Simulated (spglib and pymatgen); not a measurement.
NaZr$_{2}$TiF$_{11}$ in C2/m

Space group C2/m (No. 12); a = 9.285 Å, b = 6.881 Å, c = 7.932 Å, α = 90.00°, β = 116.10°, γ = 90.00°

```
atom  site  symmetry       x       y       z
----  ----  --------  ------  ------  ------
Na      2a       2/m  0.0000  0.0000  0.0000
Zr      4i         m  0.0043  0.5000  0.2346
Ti      2c       2/m  0.5000  0.5000  0.5000
F       8j         1  0.0144  0.2052  0.3099
F       2d       2/m  0.0000  0.5000  0.5000
F       4g         2  0.0000  0.3293  0.0000
F       4i         m  0.2442  0.0000  0.6413
F       4i         m  0.2657  0.0000  0.1108
```

Problem. List all atoms of the conventional cell.

Solution. 30 atoms, in fractional coordinates:

```json
[
 {"atom": "Na", "x": "0.0000", "y": "0.0000", "z": "0.0000"},
 {"atom": "Na", "x": "0.5000", "y": "0.5000", "z": "0.0000"},
 {"atom": "Zr", "x": "0.0043", "y": "0.5000", "z": "0.2346"},
 {"atom": "Zr", "x": "0.4957", "y": "0.0000", "z": "0.7654"},
 {"atom": "Zr", "x": "0.5043", "y": "0.0000", "z": "0.2346"},
 {"atom": "Zr", "x": "0.9957", "y": "0.5000", "z": "0.7654"},
 {"atom": "Ti", "x": "0.0000", "y": "0.0000", "z": "0.5000"},
 {"atom": "Ti", "x": "0.5000", "y": "0.5000", "z": "0.5000"},
 {"atom": "F", "x": "0.0144", "y": "0.2052", "z": "0.3099"},
 {"atom": "F", "x": "0.0144", "y": "0.7948", "z": "0.3099"},
 {"atom": "F", "x": "0.4856", "y": "0.2948", "z": "0.6901"},
 {"atom": "F", "x": "0.4856", "y": "0.7052", "z": "0.6901"},
 {"atom": "F", "x": "0.5144", "y": "0.2948", "z": "0.3099"},
 {"atom": "F", "x": "0.5144", "y": "0.7052", "z": "0.3099"},
 {"atom": "F", "x": "0.9856", "y": "0.2052", "z": "0.6901"},
 {"atom": "F", "x": "0.9856", "y": "0.7948", "z": "0.6901"},
 {"atom": "F", "x": "0.0000", "y": "0.5000", "z": "0.5000"},
 {"atom": "F", "x": "0.5000", "y": "0.0000", "z": "0.5000"},
 {"atom": "F", "x": "0.0000", "y": "0.3293", "z": "0.0000"},
 {"atom": "F", "x": "0.0000", "y": "0.6707", "z": "0.0000"},
 {"atom": "F", "x": "0.5000", "y": "0.1707", "z": "0.0000"},
 {"atom": "F", "x": "0.5000", "y": "0.8293", "z": "0.0000"},
 {"atom": "F", "x": "0.2442", "y": "0.0000", "z": "0.6413"},
 {"atom": "F", "x": "0.2558", "y": "0.5000", "z": "0.3587"},
 {"atom": "F", "x": "0.7442", "y": "0.5000", "z": "0.6413"},
 {"atom": "F", "x": "0.7558", "y": "0.0000", "z": "0.3587"},
 {"atom": "F", "x": "0.2343", "y": "0.5000", "z": "0.8892"},
 {"atom": "F", "x": "0.2657", "y": "0.0000", "z": "0.1108"},
 {"atom": "F", "x": "0.7343", "y": "0.0000", "z": "0.8892"},
 {"atom": "F", "x": "0.7657", "y": "0.5000", "z": "0.1108"}
]
```

Structure: Materials Project mp-15056, relaxed with DFT. By spglib and pymatgen, symprec 0.01 Å.
